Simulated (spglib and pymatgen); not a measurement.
Simulated powder pattern, Cu Kα, λ = 1.54184 Å (kinematic, ideal powder, no thermal factors, no anomalous dispersion; the 14 strongest lines at most, above 1 %, up to 2θ = 90°):

| 2θ (°) | I/Imax (%) |
|---|---|
| 15.97 | 18 |
| 26.27 | 34 |
| 26.40 | 93 |
| 27.35 | 34 |
| 28.26 | 100 |
| 30.24 | 46 |
| 32.26 | 22 |
| 32.58 | 30 |
| 44.80 | 23 |
| 45.56 | 17 |
| 47.97 | 20 |
| 48.95 | 17 |
| 52.34 | 20 |
| 53.57 | 22 |

To which candidate does the pattern belong?
A) CsSm(WO4)2, C2/c (No. 15), a = 11.0084 Å, b = 10.9042 Å, c = 7.5950 Å, α = γ = 90.00°, β = 129.74°
B) CsSbWO6, Imma (No. 74), a = 7.3274 Å, b = 7.4339 Å, c = 10.5021 Å, α = β = γ = 90.00°
C) Cs2Zr(WO4)3, C2 (No. 5), a = 12.9119 Å, b = 7.4522 Å, c = 7.5766 Å, α = γ = 90.00°, β = 124.55°
D) CsLa(WO4)2, C2/c (No. 15), a = 11.0833 Å, b = 11.0990 Å, c = 7.6999 Å, α = γ = 90.00°, β = 129.85°

D, CsLa(WO4)2, C2/c (No. 15), a = 11.0833 Å, b = 11.0990 Å, c = 7.6999 Å, α = γ = 90.00°, β = 129.85°

Other candidates: CsSbWO6, DFT-relaxed, Materials Project mp-1540169; CsSm(WO4)2, DFT-relaxed, Materials Project mp-1213147; Cs2Zr(WO4)3, DFT-relaxed, Materials Project mp-1226158.

Coordinates from mp-1213173 of the Materials Project (computed, not measured). By spglib and pymatgen, symprec 0.01 Å.
